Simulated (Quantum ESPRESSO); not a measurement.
Electric field gradients in Cs2RbScBr6 (changed cell)

```
CELL_PARAMETERS angstrom
      0.00000     5.88889     6.06734
      5.88889     0.00000     6.06734
      5.88889     5.88889     0.00000
ATOMIC_POSITIONS crystal
  Cs 0.75000 0.75000 0.75000
  Cs 0.25000 0.25000 0.25000
  Rb 0.50000 0.50000 0.50000
  Sc 0.00000 0.00000 0.00000
  Br 0.77532 0.22468 0.22468
  Br 0.22468 0.77532 0.77532
  Br 0.22468 0.77532 0.22468
  Br 0.77532 0.22468 0.77532
  Br 0.22171 0.22171 0.77829
  Br 0.77829 0.77829 0.22171
```
The cell was made here from a computed Materials Project entry: strained by +2 % along the cube axis and by -1 % across it, atoms relaxed (PBE without dispersion, pw.x of a modified build of Quantum ESPRESSO, symmetry kept). The parent is Cs2RbScBr6 in Fm-3m; whether this form has been observed was not checked. Stability against distortions was not tested. The run has no spin polarisation.

Convention: |Vzz| is the largest principal value, η_Q = (Vxx − Vyy)/Vzz, |C_Q| = |eQVzz/h|. Cores are frozen. Against all-electron runs on small test molecules, this scheme's |Vzz| missed by −11 % on Sc, −5 % on Br. Rb had no test against all-electron runs.

Quadrupole moments taken as inputs (sizes, barn, from the tables of PySCF and pymatgen): ¹³³Cs 0.00343, ⁸⁵Rb 0.276, ⁴⁵Sc 0.22, ⁷⁹Br 0.313.

### Question
What do the calculations give at each independent site (field gradients by a PBE PAW density (pw.x of Quantum ESPRESSO, JTH datasets) with the all-electron reconstruction of Petrilli and co-workers, 20 Ha, k-mesh 4×4×4 through Γ)?

### Answer
```json
[
 {"site": "Cs (atoms 1, 2)", "site symmetry": "-4m2", "Vzz (a.u.)": "under 0.02", "η_Q": "–", "∣C_Q∣ (MHz)": "under 0.016 (¹³³Cs)"},
 {"site": "Rb (atom 3)", "site symmetry": "4/mmm", "Vzz (a.u.)": "0.147", "η_Q": "0.00", "∣C_Q∣ (MHz)": "9.56 (⁸⁵Rb)"},
 {"site": "Sc (atom 4)", "site symmetry": "4/mmm", "Vzz (a.u.)": "0.084", "η_Q": "0.00", "∣C_Q∣ (MHz)": "4.34 (⁴⁵Sc)"},
 {"site": "Br1 (atoms 5, 6, 7, 8)", "site symmetry": "m2m", "Vzz (a.u.)": "1.142", "η_Q": "0.09", "∣C_Q∣ (MHz)": "84.0 (⁷⁹Br)"},
 {"site": "Br2 (atoms 9, 10)", "site symmetry": "4mm", "Vzz (a.u.)": "1.241", "η_Q": "0.00", "∣C_Q∣ (MHz)": "91.3 (⁷⁹Br)"}
]
```
